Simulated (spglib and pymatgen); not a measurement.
Space group Cmce (No. 64); a = 20.667 Å, b = 6.866 Å, c = 15.615 Å, α = β = γ = 90.00°

```csv
atom,site,symmetry,x,y,z
K,16g,1,0.1667,0.2672,0.3246
K,8f,m..,0.0000,0.2403,0.1777
Na,8d,2..,0.0814,0.0000,0.0000
Na,8d,2..,0.2452,0.0000,0.0000
Sn,8d,2..,0.4114,0.0000,0.0000
As,16g,1,0.1589,0.2774,0.1058
As,8f,m..,0.0000,0.2061,0.4051
```

Q: Which lines does a powder of this crystal give with neutron radiation (λ = 1.5401 Å)?

A: Simulated powder pattern, neutron, λ = 1.5401 Å (kinematic, ideal powder, no thermal factors, coherent scattering alone; the 30 strongest lines at most, above 1 %, up to 2θ = 90°):

```json
[
 {"2θ (°)": "11.32", "d (Å)": "7.807", "I/Imax (%)": "44", "hkl": "(002)"},
 {"2θ (°)": "21.50", "d (Å)": "4.128", "I/Imax (%)": "29", "hkl": "(312)"},
 {"2θ (°)": "25.84", "d (Å)": "3.445", "I/Imax (%)": "16", "hkl": "(600)"},
 {"2θ (°)": "25.93", "d (Å)": "3.433", "I/Imax (%)": "13", "hkl": "(020)"},
 {"2θ (°)": "28.29", "d (Å)": "3.151", "I/Imax (%)": "20", "hkl": "(602)"},
 {"2θ (°)": "28.37", "d (Å)": "3.142", "I/Imax (%)": "21", "hkl": "(022)"},
 {"2θ (°)": "29.30", "d (Å)": "3.044", "I/Imax (%)": "77", "hkl": "(314)"},
 {"2θ (°)": "34.69", "d (Å)": "2.583", "I/Imax (%)": "68", "hkl": "(604)"},
 {"2θ (°)": "34.76", "d (Å)": "2.578", "I/Imax (%)": "64", "hkl": "(024)"},
 {"2θ (°)": "36.93", "d (Å)": "2.431", "I/Imax (%)": "100", "hkl": "(620)"},
 {"2θ (°)": "38.74", "d (Å)": "2.322", "I/Imax (%)": "15", "hkl": "(622)"},
 {"2θ (°)": "39.22", "d (Å)": "2.295", "I/Imax (%)": "27", "hkl": "(316)"},
 {"2θ (°)": "47.77", "d (Å)": "1.902", "I/Imax (%)": "30", "hkl": "(914)"},
 {"2θ (°)": "47.88", "d (Å)": "1.898", "I/Imax (%)": "25", "hkl": "(334)"},
 {"2θ (°)": "50.32", "d (Å)": "1.811", "I/Imax (%)": "35", "hkl": "(318)"},
 {"2θ (°)": "53.12", "d (Å)": "1.722", "I/Imax (%)": "26", "hkl": "(12 0 0)"},
 {"2θ (°)": "53.31", "d (Å)": "1.716", "I/Imax (%)": "21", "hkl": "(040)"},
 {"2θ (°)": "54.91", "d (Å)": "1.670", "I/Imax (%)": "14", "hkl": "(916)"},
 {"2θ (°)": "59.10", "d (Å)": "1.561", "I/Imax (%)": "14", "hkl": "(0 0 10)"},
 {"2θ (°)": "61.91", "d (Å)": "1.497", "I/Imax (%)": "16", "hkl": "(934)"},
 {"2θ (°)": "63.98", "d (Å)": "1.454", "I/Imax (%)": "22", "hkl": "(918)"},
 {"2θ (°)": "64.07", "d (Å)": "1.452", "I/Imax (%)": "17", "hkl": "(338)"},
 {"2θ (°)": "65.06", "d (Å)": "1.432", "I/Imax (%)": "38", "hkl": "(12 2 4)"},
 {"2θ (°)": "65.19", "d (Å)": "1.430", "I/Imax (%)": "33", "hkl": "(644)+(840)"},
 {"2θ (°)": "71.76", "d (Å)": "1.314", "I/Imax (%)": "37", "hkl": "(6 2 10)"},
 {"2θ (°)": "74.20", "d (Å)": "1.277", "I/Imax (%)": "14", "hkl": "(15 1 4)"},
 {"2θ (°)": "78.60", "d (Å)": "1.216", "I/Imax (%)": "21", "hkl": "(12 4 0)"},
 {"2θ (°)": "83.47", "d (Å)": "1.157", "I/Imax (%)": "15", "hkl": "(12 0 10)"},
 {"2θ (°)": "84.32", "d (Å)": "1.147", "I/Imax (%)": "18", "hkl": "(6 2 12)"},
 {"2θ (°)": "88.71", "d (Å)": "1.102", "I/Imax (%)": "18", "hkl": "(18 0 4)+(12 4 6)"}
]
```

The structure is the DFT-relaxed one (GGA, GGA+U or r2SCAN) of Materials Project entry mp-18447. By spglib and pymatgen, symprec 0.01 Å.
